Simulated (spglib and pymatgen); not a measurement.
# Sm₂Te₅: one structure

The cell below is in an arbitrary setting: basis, origin, orientation and order of atoms are not standard.

```xyz
14
Lattice="-22.4551 1.7578 -2.6073 -22.2037 -0.6263 1.1023 -43.9562 2.4559 4.5575" Properties=species:S:1:pos:R:3 pbc="T T T"
Sm   -40.7586     1.7203    -0.8829
Sm   -49.9177     2.2321     0.0667
Sm   -36.2345     2.1494     1.7157
Sm   -45.3937     2.6612     2.6653
Te   -37.5476     1.5409    -1.2159
Te   -11.8010     0.7843    -0.8177
Te   -46.6404     2.0490    -0.2731
Te   -56.0888     2.5769     0.7065
Te   -65.2330     3.0877     1.6546
Te   -74.3513     3.5972     2.6000
Te   -30.0635     1.8046     1.0758
Te   -39.5119     2.3325     2.0555
Te   -20.9193     1.2937     0.1277
Te   -48.6047     2.8406     2.9982
```

Question: Determine the space group and list the independent atoms.

Answer: Orthorhombic, point group mmm, Pearson symbol oS28; the primitive cell holds 14 atoms. Sites, in one of the equivalent choices of origin:

Space group Cmcm (No. 63); a = 4.415 Å, b = 44.260 Å, c = 4.417 Å, α = β = γ = 90.00°

| atom | site | symmetry | x | y | z |
|---|---|---|---|---|---|
| Sm | 4c | m2m | 0.0000 | 0.0983 | 0.2500 |
| Sm | 4c | m2m | 0.0000 | 0.3067 | 0.2500 |
| Te | 4c | m2m | 0.0000 | 0.0420 | 0.7500 |
| Te | 4c | m2m | 0.0000 | 0.5425 | 0.2500 |
| Te | 4c | m2m | 0.0000 | 0.2501 | 0.7500 |
| Te | 4c | m2m | 0.0000 | 0.1729 | 0.2500 |
| Te | 4c | m2m | 0.0000 | 0.3798 | 0.2500 |

Structure: Materials Project mp-1104531, relaxed with DFT. Worked out with spglib and pymatgen to 0.01 Å.
